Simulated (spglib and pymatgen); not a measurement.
**Zn(InS$_{2}$)$_{2}$ in P-3m1**

Space group P-3m1 (No. 164); a = 3.9236 Å, b = 3.9236 Å, c = 26.6088 Å, α = 90.00°, β = 90.00°, γ = 120.00°

| atom | site | symmetry | x | y | z |
|---|---|---|---|---|---|
| Zn | 2d | 3m. | 0.6667 | 0.3333 | 0.4216 |
| In | 2d | 3m. | 0.3333 | 0.6667 | 0.1061 |
| In | 2c | 3m. | 0.0000 | 0.0000 | 0.2576 |
| S | 2d | 3m. | 0.3333 | 0.6667 | 0.4282 |
| S | 2d | 3m. | 0.3333 | 0.6667 | 0.1967 |
| S | 2d | 3m. | 0.6667 | 0.3333 | 0.0633 |
| S | 2d | 3m. | 0.6667 | 0.3333 | 0.3030 |

**Question.** What layers does a cut along (110) meet, and what is the surface unit cell?

**Answer.** Surface mesh 6.796 Å × 26.609 Å, angle 90.0°, area 180.83 Å². The stacking repeats (up to a lateral shift) every 1.962 Å. Layers (atoms within 0.1 Å grouped), per mesh:

| layer | height (Å) | atoms | gap to next (Å) |
|---|---|---|---|
| 1 | 0.00 | S8 In4 Zn2 | 1.96 |

Structure: Materials Project mp-21409, relaxed with DFT. Analysis: spglib and pymatgen, 0.01 Å.
